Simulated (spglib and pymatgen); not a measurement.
```cif
data_Ir2Lu2O12Sr4
_chemical_formula_sum 'Sr4 Lu2 Ir2 O12'
_space_group_name_H-M_alt 'P21/c'
_space_group_IT_number 14
_space_group_name_Hall '-P 2ybc'
_cell_length_a 5.77861
_cell_length_b 5.79459
_cell_length_c 10.00675
_cell_angle_alpha 90.000
_cell_angle_beta 125.067
_cell_angle_gamma 90.000
loop_
_space_group_symop_operation_xyz
  'x, y, z'
  '-x, -y, -z'
  '-x, y+1/2, -z+1/2'
  'x, -y+1/2, z+1/2'
loop_
_atom_site_label
_atom_site_type_symbol
_atom_site_symmetry_multiplicity
_atom_site_Wyckoff_symbol
_atom_site_fract_x
_atom_site_fract_y
_atom_site_fract_z
_atom_site_occupancy
Sr1 Sr 4 e 0.25496 0.02637 0.25026 1
Lu1 Lu 2 c 0.00000 0.00000 0.50000 1
Ir1 Ir 2 b 0.50000 0.50000 0.50000 1
O1 O 4 e 0.26052 0.79218 0.03087 1
O2 O 4 e 0.20060 0.48741 0.26104 1
O3 O 4 e 0.32699 0.27097 0.03328 1
```

Question: How many optical modes are there at Γ, of which symmetry, and which show in IR and Raman spectra?

Answer: Point group 2/m, 20 atoms in the primitive cell, 60 modes. Γ = 12Ag + 12Bg + 18Au + 18Bu. Acoustic: Au + 2Bu. IR active: 17Au + 16Bu. Raman active: 12Ag + 12Bg. Silent: none. (Labels as in phonopy's character tables, standard setting.)

The structure is the DFT-relaxed one (GGA, GGA+U or r2SCAN) of Materials Project entry mp-22726. By spglib and pymatgen, symprec 0.01 Å.
